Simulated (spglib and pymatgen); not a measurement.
**Li₂In in Cmcm**

Space group Cmcm (No. 63); a = 4.6933 Å, b = 10.0597 Å, c = 4.6795 Å, α = β = γ = 90.00°

| atom | site | symmetry | x | y | z |
|---|---|---|---|---|---|
| Li | 4c | m2m | 0.0000 | 0.2427 | 0.2500 |
| Li | 4c | m2m | 0.0000 | 0.5895 | 0.2500 |
| In | 4c | m2m | 0.0000 | 0.0873 | 0.7500 |

Task: Decompose the zone-centre vibrations into irreducible representations and say which are IR or Raman active.

Result: Point group mmm, 6 atoms in the primitive cell, 18 modes. Γ = 3Ag + 3B1g + 3B3g + 3B1u + 3B2u + 3B3u. Acoustic: B1u + B2u + B3u. IR active: 2B1u + 2B2u + 2B3u. Raman active: 3Ag + 3B1g + 3B3g. Silent: none. (Labels as in phonopy's character tables, standard setting.)

Structure: Materials Project mp-31324, relaxed with DFT. Worked out with spglib and pymatgen to 0.01 Å.
